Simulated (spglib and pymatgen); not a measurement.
An unreduced description of a crystal follows.

```cif
data_B2HfTa
_chemical_formula_sum 'B2 Hf1 Ta1'
_space_group_name_H-M_alt 'P 1'
_space_group_IT_number 1
_cell_length_a 3.37620
_cell_length_b 5.75169
_cell_length_c 4.62304
_cell_angle_alpha 80.749
_cell_angle_beta 136.911
_cell_angle_gamma 72.933
loop_
_space_group_symop_operation_xyz
  'x, y, z'
loop_
_atom_site_label
_atom_site_type_symbol
_atom_site_fract_x
_atom_site_fract_y
_atom_site_fract_z
_atom_site_occupancy
B1 B 0.96811 0.83493 0.68541 1
B2 B 0.80006 0.61363 0.40671 1
Hf1 Hf 0.08758 0.42195 0.09839 1
Ta1 Ta 0.72235 0.99877 0.02157 1
```

Question: Reduce this cell to its standard setting and name the space group.

Answer: Orthorhombic, point group mm2, Pearson symbol oS8; the primitive cell holds 4 atoms. Sites, in one of the equivalent choices of origin:

Space group Amm2 (No. 38); a = 3.158 Å, b = 3.376 Å, c = 9.002 Å, α = β = γ = 90.00°

```tsv
atom	site	symmetry	x	y	z
Hf	2b	mm2	0.5000	0.5000	0.3535
Ta	2a	mm2	0.0000	0.0000	0.1419
B	2b	mm2	0.5000	0.5000	0.0600
B	2a	mm2	0.0000	0.0000	0.4493
```

Coordinates from mp-1224291 of the Materials Project (computed, not measured). By spglib and pymatgen, symprec 0.01 Å.
